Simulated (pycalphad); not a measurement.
CALPHAD calculation (pycalphad, COST 507 light-alloy database (1999)), 1 atm. These are 1990s assessments: newer ones move some temperatures and phases. Kinetics are ignored, which matters at the lower temperatures.

**Question.** How does the equilibrium phase assembly of Ti-5.18Nb (at.%) change on cooling from 2850 K to 500 K?

**Answer.** 
| T (K) | phases above | phases below |
|---|---|---|
| 1954.0 | LIQUID | BCC_A2 + LIQUID |
| 1951.3 | BCC_A2 + LIQUID | BCC_A2 |
| 1071.6 | BCC_A2 | BCC_A2 + HCP_A3 |
Changes were sought between steps of 50 K, so a narrower field can be missed.

BCC_A2 is bcc; HCP_A3 is hcp.
